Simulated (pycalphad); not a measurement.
CALPHAD calculation (pycalphad, COST 507 light-alloy database (1999)), 1 atm. The database dates from 1999; later assessments differ in places, in temperatures and in the compounds included. Diffusion is slow at the low end, where real alloys seldom reach equilibrium.

Task: How does the equilibrium phase assembly of Mg-10.53Al (at.%) change on cooling from 1050 K to 350 K?

Result: 
```csv
T (K),phases above,phases below
862.6,liquid,hcp + liquid
723.7,hcp + liquid,hcp
685.6,hcp,ALMG_GAMMA + hcp
```
Changes were sought between steps of 25 K, so a narrower field can be missed.

Database names, with the compositions (at.%) that they take in these runs: ALMG_GAMMA: Mg 59 Al 40.
